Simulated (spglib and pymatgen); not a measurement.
## KV$_{3}$(SeO$_{6}$)$_{2}$ in P6₃

Space group P6₃ (No. 173); a = 7.159 Å, b = 7.159 Å, c = 11.932 Å, α = 90.00°, β = 90.00°, γ = 120.00°

```
atom  site  symmetry       x       y       z
----  ----  --------  ------  ------  ------
K       2b       3..  0.6667  0.3333  0.4492
V       6c         1  0.1265  0.3331  0.2842
Se      2b       3..  0.6667  0.3333  0.0056
Se      2a       3..  0.0000  0.0000  0.0662
O       6c         1  0.2135  0.4129  0.4447
O       6c         1  0.1319  0.2543  0.1285
O       6c         1  0.2523  0.1256  0.3154
O       6c         1  0.0826  0.5416  0.2594
```

Problem. Generate every atomic position in the conventional cell.

Solution. 36 atoms, in fractional coordinates:

| atom | x | y | z |
|---|---|---|---|
| K | 0.3333 | 0.6667 | 0.9492 |
| K | 0.6667 | 0.3333 | 0.4492 |
| V | 0.1265 | 0.3331 | 0.2842 |
| V | 0.2066 | 0.8735 | 0.2842 |
| V | 0.3331 | 0.2066 | 0.7842 |
| V | 0.6669 | 0.7934 | 0.2842 |
| V | 0.7934 | 0.1265 | 0.7842 |
| V | 0.8735 | 0.6669 | 0.7842 |
| Se | 0.3333 | 0.6667 | 0.5056 |
| Se | 0.6667 | 0.3333 | 0.0056 |
| Se | 0.0000 | 0.0000 | 0.0662 |
| Se | 0.0000 | 0.0000 | 0.5662 |
| O | 0.1994 | 0.7865 | 0.4447 |
| O | 0.2135 | 0.4129 | 0.4447 |
| O | 0.4129 | 0.1994 | 0.9447 |
| O | 0.5871 | 0.8006 | 0.4447 |
| O | 0.7865 | 0.5871 | 0.9447 |
| O | 0.8006 | 0.2135 | 0.9447 |
| O | 0.1224 | 0.8681 | 0.1285 |
| O | 0.1319 | 0.2543 | 0.1285 |
| O | 0.2543 | 0.1224 | 0.6285 |
| O | 0.7457 | 0.8776 | 0.1285 |
| O | 0.8681 | 0.7457 | 0.6285 |
| O | 0.8776 | 0.1319 | 0.6285 |
| O | 0.1256 | 0.8733 | 0.8154 |
| O | 0.1267 | 0.2523 | 0.8154 |
| O | 0.2523 | 0.1256 | 0.3154 |
| O | 0.7477 | 0.8744 | 0.8154 |
| O | 0.8733 | 0.7477 | 0.3154 |
| O | 0.8744 | 0.1267 | 0.3154 |
| O | 0.0826 | 0.5417 | 0.2594 |
| O | 0.4583 | 0.5409 | 0.2594 |
| O | 0.4591 | 0.9174 | 0.2594 |
| O | 0.5409 | 0.0826 | 0.7594 |
| O | 0.5417 | 0.4591 | 0.7594 |
| O | 0.9174 | 0.4583 | 0.7594 |

The structure is the DFT-relaxed one (GGA, GGA+U or r2SCAN) of Materials Project entry mp-541520. By spglib and pymatgen, symprec 0.01 Å.
